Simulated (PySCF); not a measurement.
Gas-phase reaction: 3 CH₃NH₂ + 2 C₆H₆ = 3 HNC + 4 C₃H₆ (cyclic)

Energies from PySCF, thermal terms from the rigid-rotor harmonic-oscillator model, ideal gas at 1 bar. † marks an energy on the PBE0/def2-TZVP geometry and frequencies; other levels use their own. MP2 freezes the core. 6-31G* has spherical d functions here. All species are closed-shell singlets. B3LYP is the form with VWN-RPA correlation. MP2 isn't extrapolated to the basis-set limit; its ΔH°(298 K) is 665.8 kJ in def2-SVP and 714.9 kJ in def2-TZVPP. The harmonic model lacks anharmonicity and excited electronic states, which grow with temperature; levels with a mode under 35 cm⁻¹ are left out. Internal rotation in CH₃NH₂ is treated as a harmonic vibration of one conformer, which makes the entropy rough.

```
level               ΔE electronic, kJ  ΔH°(298 K), kJ  ΔS°(298 K), J/K  ΔG°(1400 K), kJ
------------------  -----------------  --------------  ---------------  ---------------
B3LYP/6-31G*                      758             716              309              265
B3LYP/def2-TZVP†                  735             694              305              251
HF/6-31G*                         618             574              307              125
HF/def2-TZVP†                     619             578              305              135
M06-2X/def2-TZVP†                 668             627              305              183
MP2/def2-SVP†                     707             666              305              222
PBE/def2-SVP                      781             739              304              296
PBE0/def2-SVP†                    781             740              305              296
PBE0/def2-TZVP                    765             724              305              280
LDA/def2-TZVP†                    894             853              305              409
ωB97X-V/def2-TZVP†                695             654              305              210
```
ΔH° is lowest at HF/6-31G* and highest at LDA/def2-TZVP†. No reference value is set beside these.
